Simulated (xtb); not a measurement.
C3H8O, charge +1, doublet, from a rough starting geometry (a state made from the parent by changing its charge; the spin is typed, not shown lowest); xtb 6.7.1 with GFN2-xTB.

The xtb input:
```
$ xtb mol.xyz --gfn 2 --chrg 1 --uhf 1 --opt vtight --json

# file mol.xyz
12

C     -1.12586890     0.62351889    -0.08344281
C     -0.03954191    -0.35232957    -0.26154137
C      1.36659886     0.10259685     0.08728369
O     -0.21432742    -1.51167025     0.61278954
H     -0.84209540     1.47624575    -0.72517746
H     -1.06286824     1.03604707     0.92170097
H     -2.03416026     0.26144060    -0.40092240
H      0.01557652    -0.74660938    -1.27603998
H      1.38218736     0.45147524     1.13859419
H      2.11718256    -0.61809089    -0.01938412
H      1.58245559     0.95229185    -0.52226434
H     -1.16514029    -1.80982667     0.41507202
```

Output, abridged:

```
   ID    Z sym.   atoms
    1    6 C      1-3
    2    8 O      4
    3    1 H      5-12

           -------------------------------------------------
          |                Calculation Setup                |
           -------------------------------------------------

           -------------------------------------------------
          |                 G F N 2 - x T B                 |
           -------------------------------------------------

          ...................................................
          :                      SETUP                      :
          :.................................................:
          :  # basis functions                  24          :
          :  # atomic orbitals                  24          :
          :  # shells                           16          :
          :  # electrons                        25          :
          :  max. iterations                   250          :
          :  Hamiltonian                  GFN2-xTB          :
          :  restarted?                      false          :
          :  GBSA solvation                  false          :
          :  PC potential                    false          :
          :  electronic temp.          300.0000000     K    :
          :  accuracy                    1.0000000          :
          :  -> integral cutoff          0.2500000E+02      :
          :  -> integral neglect         0.1000000E-07      :
          :  -> SCF convergence          0.1000000E-05 Eh   :
          :  -> wf. convergence          0.1000000E-03 e    :
          :  Broyden damping             0.4000000          :
          :  net charge                          1          :
          :  unpaired electrons                  1          :
          ...................................................

 iter      E             dE          RMSdq      gap      omega  full diag
   1    -14.1656174 -0.141656E+02  0.283E+00   11.52       0.0  T
   2    -14.1885310 -0.229136E-01  0.205E+00   11.04       1.0  T
   3    -14.1919044 -0.337341E-02  0.114E+00   11.26       1.0  T
   4    -14.1923740 -0.469534E-03  0.879E-01   11.17       1.0  T
   5    -14.1990055 -0.663149E-02  0.164E-01   11.19       1.0  T
   6    -14.1991017 -0.962780E-04  0.561E-02   11.20       1.0  T
   7    -14.1990998  0.194735E-05  0.284E-02   11.20       1.0  T
   8    -14.1991052 -0.536995E-05  0.751E-03   11.21       3.8  T
   9    -14.1991055 -0.340538E-06  0.419E-03   11.21       6.9  T
[...]
 * total energy  :   -14.0426653 Eh     change       -0.1771882E-05 Eh
 * total energy  :   -14.0426710 Eh     change       -0.5727258E-05 Eh
 * total energy  :   -14.0426744 Eh     change       -0.3337947E-05 Eh
 * total energy  :   -14.0426769 Eh     change       -0.2481619E-05 Eh
 * total energy  :   -14.0426786 Eh     change       -0.1690400E-05 Eh
 * total energy  :   -14.0426796 Eh     change       -0.1068661E-05 Eh
 * total energy  :   -14.0426804 Eh     change       -0.7988670E-06 Eh
 * total energy  :   -14.0426810 Eh     change       -0.6155506E-06 Eh
 * total energy  :   -14.0426815 Eh     change       -0.4729928E-06 Eh
 * total energy  :   -14.0426817 Eh     change       -0.1380766E-06 Eh
 * total energy  :   -14.0426818 Eh     change       -0.1481847E-06 Eh
 * total energy  :   -14.0426819 Eh     change       -0.9428745E-07 Eh
   *** GEOMETRY OPTIMIZATION CONVERGED AFTER 24 ITERATIONS ***
         :: total energy             -14.042681895478 Eh    ::
[...]
     9   1 H        0.924     0.168     1.275     1.766
    10   1 H        0.924     0.141     1.456     1.887
    11   1 H        0.925     0.119     1.624     1.993
    12   1 H        0.804     0.366     0.553     1.168

 Mol. C6AA /au·bohr⁶  :        742.045836
 Mol. C8AA /au·bohr⁸  :      15770.852284
 Mol. α(0) /au        :         39.868571

Wiberg/Mayer (AO) data.
largest (>0.10) Wiberg bond orders for each atom

 ---------------------------------------------------------------------------
     #   Z sym  total        # sym  WBO       # sym  WBO       # sym  WBO
 ---------------------------------------------------------------------------
     1   6 C    3.966 --     2 C    1.021     5 H    0.972     7 H    0.941
                             6 H    0.889
     2   6 C    3.915 --     4 O    1.156     1 C    1.021     3 C    0.962
                             8 H    0.721
     3   6 C    3.936 --    11 H    0.974     2 C    0.962    10 H    0.946
                             9 H    0.871
     4   8 O    2.284 --     2 C    1.156    12 H    0.843
     5   1 H    0.986 --     1 C    0.972
     6   1 H    0.974 --     1 C    0.889
     7   1 H    0.985 --     1 C    0.941
     8   1 H    0.900 --     2 C    0.721
     9   1 H    0.967 --     3 C    0.871
    10   1 H    0.980 --     3 C    0.946
    11   1 H    0.986 --     3 C    0.974
    12   1 H    0.866 --     4 O    0.843
 ---------------------------------------------------------------------------

Topologies differ in total number of bonds
Writing topology from bond orders to xtbtopo.mol

molecular dipole:
                 x           y           z       tot (Debye)
 q only:       -0.298      -0.162      -0.131
   full:       -0.523      -0.185      -0.157       1.465
molecular quadrupole (traceless):
                xx          xy          yy          xz          yz          zz
 q only:        4.211       2.049      -1.890      -0.891      -0.269      -2.321
  q+dip:        4.166       2.843      -2.991      -1.382       0.295      -1.176
   full:        4.214       2.964      -2.828      -1.299       0.282      -1.386

optimized geometry written to: xtbopt.xyz

           -------------------------------------------------
          | TOTAL ENERGY              -14.042681895478 Eh   |
          | GRADIENT NORM               0.000094737527 Eh/α |
          | HOMO-LUMO GAP              11.903630127679 eV   |
           -------------------------------------------------
```
